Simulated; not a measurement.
Input (RPA@PBE/cc-pV(T+d)Z):
A basis named .json is the Basis Set Exchange file of that set.

Input for the program:
```yaml
crystal:
  periodic: [false, false, false]
  atoms:
    - {symbol: Al, position_ang: [0.61554173, -0.06111989, -0.17309377]}
    - {symbol: F, position_ang: [-0.58758638, 1.05964830, -0.74219183]}
    - {symbol: F, position_ang: [-0.30152945, -0.97136402, 0.99221616]}
basis:
  gaussian:
    orbitals: cc-pV_T+d_Z.json
hamiltonian:
  xc: pbe
total_charge: -1
magnetization: {spin_polarized: false}
correlation: {method: rpa, electrons: outside_noble_gas}
```

Output:

```
Functional definition: PBE
integrals: 0.05 GiB planned
618 factors; integrals over basis functions are off by at most 6.1e-4 eV
mean field: 0.30 GiB planned
mean field evaluation 1: about -12026.5779 eV, gradient 3.7e1 eV
mean field evaluation 2: about -12026.5712 eV, gradient 3.7e1 eV
mean field evaluation 4: about -12028.7719 eV, gradient 4.7e0 eV
mean field evaluation 8: about -12028.8269 eV, gradient 1.2e-2 eV
mean field evaluation 16: about -12028.8269 eV, gradient 1.3e-6 eV
mean field -12028.82685637 eV, -442.0512335398 hartree, gradient 1.2e-6 eV, S^2 0.000000; 0 other end points of the search recorded, 0 dependent functions left out
7 core orbitals not correlated
reference -12000.18497295 eV, -440.9986637384 hartree; 9, 9 occupied and 83, 83 virtual orbitals, 618 factors
Total energy: -12024.46272283 eV, -441.8908545905 hartree
```
